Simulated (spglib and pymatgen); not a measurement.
The cell below is in an arbitrary setting: basis, origin, orientation and order of atoms are not standard.

```
Na2TbO3
1.0
    0.96107     5.19032    11.16375
    0.00000    10.38065     0.00000
   -2.02835   -10.38065    11.16375
Na O Tb
8 12 4
Cartesian
 -1.81522  -1.91134  13.49150
 -0.76044   3.34542  16.28467
  0.25373   4.99594  10.70280
  0.18658   1.57552  10.70057
 -0.80105  -0.12794   7.90963
 -0.82760  -3.61481  16.28244
  0.11942   8.53575  10.69833
 -0.89476  -0.19438  16.28021
 -0.72962  -0.01687  12.22219
 -0.73031   6.59353  12.24898
 -0.99479   3.29040  12.25344
  0.08928   1.40320  14.73403
 -0.92489  -3.44249  20.31590
 -0.92557   3.16791  20.34270
  0.08860   5.17345  14.76082
  0.01939   5.05096   6.67157
  0.28455   8.35824   6.64031
 -0.60731   3.29041   3.56581
  0.28387   1.74784   6.66710
 -1.62148  -5.32969   9.14769
 -1.81522  -5.36290  13.49150
 -0.80105   3.32362   7.90963
 -0.80105  -3.58885   7.90963
 -1.81522  -8.83108  13.49150
```

### Question
What is the symmetry of this crystal? Give space group, standard cell and sites.

### Answer
Monoclinic, point group 2/m, Pearson symbol mS48; the primitive cell holds 24 atoms. Sites, in one of the equivalent choices of origin:

Space group C2/c (No. 15); a = 5.979 Å, b = 10.381 Å, c = 11.347 Å, α = γ = 90.00°, β = 100.30°

```json
[
 {"atom": "Na", "site": "4e", "symmetry": "2", "x": "0.0000", "y": "0.0859", "z": "0.2500"},
 {"atom": "Na", "site": "8f", "symmetry": "1", "x": "0.2613", "y": "0.4205", "z": "0.0002"},
 {"atom": "Na", "site": "4d", "symmetry": "-1", "x": "0.2500", "y": "0.2500", "z": "0.5000"},
 {"atom": "Tb", "site": "4e", "symmetry": "2", "x": "0.0000", "y": "0.2475", "z": "0.7500"},
 {"atom": "Tb", "site": "4e", "symmetry": "2", "x": "0.0000", "y": "0.4184", "z": "0.2500"},
 {"atom": "O", "site": "8f", "symmetry": "1", "x": "0.1430", "y": "0.0966", "z": "0.6363"},
 {"atom": "O", "site": "8f", "symmetry": "1", "x": "0.1437", "y": "0.2666", "z": "0.1387"},
 {"atom": "O", "site": "8f", "symmetry": "1", "x": "0.0996", "y": "0.5848", "z": "0.1391"}
]
```

Structure: Materials Project mp-28430, relaxed with DFT. By spglib and pymatgen, symprec 0.01 Å.
